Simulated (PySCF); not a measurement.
Gas-phase reaction: 2 CH₂CHF + C₄H₂ → 2 CHF + 2 C₃H₃ (propargyl)

Energies from PySCF, thermal terms from the rigid-rotor harmonic-oscillator model, ideal gas at 1 bar. † marks an energy on the PBE0/def2-TZVP geometry and frequencies; other levels use their own. 6-31G* has spherical d functions here. Open shells (unrestricted): C₃H₃ (propargyl) (multiplicity 2); the rest are closed-shell singlets. B3LYP is the form with VWN-RPA correlation. CHF: computed as isolated molecules; such fragments, hydroxides, amides, oligomers or adducts are transient or little studied in the gas. The harmonic model lacks anharmonicity and excited electronic states, which grow with temperature; levels with a mode under 35 cm⁻¹ are left out. Warning, spin contamination: C₃H₃ (propargyl) (HF/6-31G*, HF/def2-TZVP†).

ΔH° and ΔS° at 298 K: B3LYP/6-31G* 798 kJ, 208 J/K; HF/6-31G* 609 kJ, 213 J/K; HF/def2-TZVP† 617 kJ, 203 J/K; M06-2X/def2-TZVP† 829 kJ, 203 J/K.

Task: With the heat capacities included, give log10 K (1 bar) at 600, 1200, 1400, 1600, 2500 K from B3LYP/6-31G*, HF/6-31G*, HF/def2-TZVP†, M06-2X/def2-TZVP†.

Result: 
```json
[
 {"T (K)": "600", "B3LYP/6-31G*": "-58.4", "HF/6-31G*": "-41.6", "HF/def2-TZVP†": "-43.0", "M06-2X/def2-TZVP†": "-61.4"},
 {"T (K)": "1200", "B3LYP/6-31G*": "-23.5", "HF/6-31G*": "-14.8", "HF/def2-TZVP†": "-16.0", "M06-2X/def2-TZVP†": "-25.2"},
 {"T (K)": "1400", "B3LYP/6-31G*": "-18.6", "HF/6-31G*": "-10.9", "HF/def2-TZVP†": "-12.2", "M06-2X/def2-TZVP†": "-20.1"},
 {"T (K)": "1600", "B3LYP/6-31G*": "-14.9", "HF/6-31G*": "-8.1", "HF/def2-TZVP†": "-9.3", "M06-2X/def2-TZVP†": "-16.2"},
 {"T (K)": "2500", "B3LYP/6-31G*": "-5.6", "HF/6-31G*": "-0.9", "HF/def2-TZVP†": "-2.2", "M06-2X/def2-TZVP†": "-6.6"}
]
```
